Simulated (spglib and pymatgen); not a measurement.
Simulated powder pattern, Cu Kα1, λ = 1.54056 Å (kinematic, ideal powder, no thermal factors, no anomalous dispersion; the 14 strongest lines at most, above 1 %, up to 2θ = 90°):

| 2θ (°) | I/Imax (%) |
|---|---|
| 12.16 | 36 |
| 13.44 | 47 |
| 27.38 | 100 |
| 28.61 | 89 |
| 28.88 | 26 |
| 29.50 | 44 |
| 30.25 | 55 |
| 30.82 | 78 |
| 32.02 | 54 |
| 32.63 | 56 |
| 33.82 | 61 |
| 35.12 | 52 |
| 37.75 | 70 |
| 56.36 | 32 |

Question: Which structure gives this pattern?
A. Ce3CI5, P-1 (No. 2), a = 7.9588 Å, b = 9.7474 Å, c = 9.7985 Å, α = 107.19°, β = 96.72°, γ = 104.80°
B. CeSI, Pbca (No. 61), a = 7.0993 Å, b = 14.5303 Å, c = 7.3613 Å, α = β = γ = 90.00°
C. Ce3SiI3, I4₁32 (No. 214), a = b = c = 12.3979 Å, α = β = γ = 90.00°
D. CeSmI4, C2/c (No. 15), a = 10.1680 Å, b = 14.5475 Å, c = 7.5030 Å, α = γ = 90.00°, β = 126.26°

Answer: D, CeSmI4, C2/c (No. 15), a = 10.1680 Å, b = 14.5475 Å, c = 7.5030 Å, α = γ = 90.00°, β = 126.26°

Other candidates: Ce3CI5, DFT-relaxed, Materials Project mp-573743; CeSI, DFT-relaxed, Materials Project mp-680698; Ce3SiI3, DFT-relaxed, Materials Project mp-1214037.

Coordinates from mp-570470 of the Materials Project (computed, not measured). Worked out with spglib and pymatgen to 0.01 Å.
